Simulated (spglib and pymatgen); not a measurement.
The cell below is in an arbitrary setting: basis, origin, orientation and order of atoms are not standard.

```
LiCuSO4F
1.0
   -4.51495     0.00000     9.13426
    2.00290     3.08028     9.13426
   -6.51785     3.08028     0.00000
Cu F Li O S
4 4 4 16 4
Cartesian
 -2.81752   1.41400  10.28810
 -8.62545   5.75104  16.37334
 -6.36798   4.49428  11.80621
 -0.56005   2.67076   5.72097
 -8.18643   4.55281  12.41273
 -7.51692   4.55281   9.68158
 -3.25655   2.61223  14.24871
  0.58890   2.61223   7.84560
 -0.80966   3.52399   8.81840
 -1.85799   3.52399  13.27592
 -6.11837   3.64104   8.70879
 -5.07003   3.64104   4.25127
 -5.00974   2.61778   0.60852
 -4.94014   1.71957   2.89666
 -6.17866   2.61778  12.35153
 -2.07525   2.81799   6.96140
 -6.24825   1.71957  10.06340
 -4.85278   4.34705  10.56578
 -3.92119   1.46698   7.78440
 -2.68274   3.37861  10.04970
 -7.19762   2.36519   7.46379
 -3.99078   2.36519   5.49627
 -5.26431   4.54726  14.30991
 -7.11025   5.89827  15.13291
 -4.24529   3.78643   7.47749
 -1.98781   0.29833   2.91036
 -6.94311   3.78643   5.48257
 -4.33272   1.26677  11.52853
 -3.55833   2.59929   6.87097
 -3.36969   4.56575  10.65621
 -1.30086   1.48547   2.30384
 -7.63006   2.59929   6.08908
```

Task: Find the space group, the conventional cell and the occupied Wyckoff positions.

Result: Monoclinic, point group 2/m, Pearson symbol mS64; the primitive cell holds 32 atoms. Sites, in one of the equivalent choices of origin:

Space group C2/c (No. 15); a = 13.0357 Å, b = 6.1605 Å, c = 10.1892 Å, α = 90.00°, β = 116.30°, γ = 90.00°

| atom | site | symmetry | x | y | z |
|---|---|---|---|---|---|
| Li | 8f | 1 | 0.4557 | 0.2405 | 0.0060 |
| Cu | 8f | 1 | 0.1426 | 0.3980 | 0.3331 |
| S | 8f | 1 | 0.3290 | 0.4096 | 0.2072 |
| O | 8f | 1 | 0.2118 | 0.3741 | 0.1973 |
| O | 8f | 1 | 0.3587 | 0.2169 | 0.1408 |
| O | 8f | 1 | 0.1778 | 0.0934 | 0.3928 |
| O | 8f | 1 | 0.0857 | 0.0524 | 0.6423 |
| F | 8f | 1 | 0.0261 | 0.4075 | 0.3995 |

Coordinates from mp-1195676 of the Materials Project (computed, not measured). Worked out with spglib and pymatgen to 0.01 Å.
